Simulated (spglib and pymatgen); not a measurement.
Total pair distribution g(r) of the ideal crystal, all pairs weighted alike, broadened by a Gaussian of σ = 0.08 Å:

```json
[
 {"r (Å)": "1.9", "g(r)": "0.00"},
 {"r (Å)": "2.0", "g(r)": "0.02"},
 {"r (Å)": "2.1", "g(r)": "0.75"},
 {"r (Å)": "2.2", "g(r)": "5.02"},
 {"r (Å)": "2.3", "g(r)": "7.23"},
 {"r (Å)": "2.4", "g(r)": "2.27"},
 {"r (Å)": "2.5", "g(r)": "0.15"},
 {"r (Å)": "2.6", "g(r)": "0.00"},
 {"r (Å)": "2.7", "g(r)": "0.00"},
 {"r (Å)": "2.8", "g(r)": "0.00"},
 {"r (Å)": "2.9", "g(r)": "0.00"},
 {"r (Å)": "3.0", "g(r)": "0.04"},
 {"r (Å)": "3.1", "g(r)": "0.62"},
 {"r (Å)": "3.2", "g(r)": "1.86"},
 {"r (Å)": "3.3", "g(r)": "1.17"},
 {"r (Å)": "3.4", "g(r)": "0.15"},
 {"r (Å)": "3.5", "g(r)": "0.04"},
 {"r (Å)": "3.6", "g(r)": "0.29"},
 {"r (Å)": "3.7", "g(r)": "0.50"},
 {"r (Å)": "3.8", "g(r)": "0.74"},
 {"r (Å)": "3.9", "g(r)": "2.99"},
 {"r (Å)": "4.0", "g(r)": "3.28"},
 {"r (Å)": "4.1", "g(r)": "0.79"},
 {"r (Å)": "4.2", "g(r)": "0.53"},
 {"r (Å)": "4.3", "g(r)": "1.91"},
 {"r (Å)": "4.4", "g(r)": "1.63"},
 {"r (Å)": "4.5", "g(r)": "0.85"},
 {"r (Å)": "4.6", "g(r)": "0.93"},
 {"r (Å)": "4.7", "g(r)": "0.30"},
 {"r (Å)": "4.8", "g(r)": "0.02"},
 {"r (Å)": "4.9", "g(r)": "0.05"},
 {"r (Å)": "5.0", "g(r)": "0.59"},
 {"r (Å)": "5.1", "g(r)": "1.52"},
 {"r (Å)": "5.2", "g(r)": "0.85"},
 {"r (Å)": "5.3", "g(r)": "0.59"},
 {"r (Å)": "5.4", "g(r)": "1.37"},
 {"r (Å)": "5.5", "g(r)": "1.09"},
 {"r (Å)": "5.6", "g(r)": "1.09"},
 {"r (Å)": "5.7", "g(r)": "0.99"},
 {"r (Å)": "5.8", "g(r)": "0.97"},
 {"r (Å)": "5.9", "g(r)": "1.47"},
 {"r (Å)": "6.0", "g(r)": "2.23"}
]
```

Q: To which candidate does the pair distribution belong?
A. NiIr3, I4/mmm (No. 139), a = b = 3.7619 Å, c = 7.6028 Å, α = β = γ = 90.00°
B. Be3Ni, P6₃/mmc (No. 194), a = b = 4.5819 Å, c = 3.6859 Å, α = β = 90.00°, γ = 120.00°
C. Hf2Be17, P6₃/mmc (No. 194), a = b = 7.4645 Å, c = 7.2831 Å, α = β = 90.00°, γ = 120.00°
D. Ti2Be17, P6₃/mmc (No. 194), a = b = 7.3438 Å, c = 7.1700 Å, α = β = 90.00°, γ = 120.00°

A: B, Be3Ni, P6₃/mmc (No. 194), a = b = 4.5819 Å, c = 3.6859 Å, α = β = 90.00°, γ = 120.00°

Other candidates: NiIr3, DFT-relaxed, Materials Project mp-1186350; Hf2Be17, DFT-relaxed, Materials Project mp-1198059; Ti2Be17, DFT-relaxed, Materials Project mp-1201649.

Structure: Materials Project mp-984315, relaxed with DFT. Analysis: spglib and pymatgen, 0.01 Å.
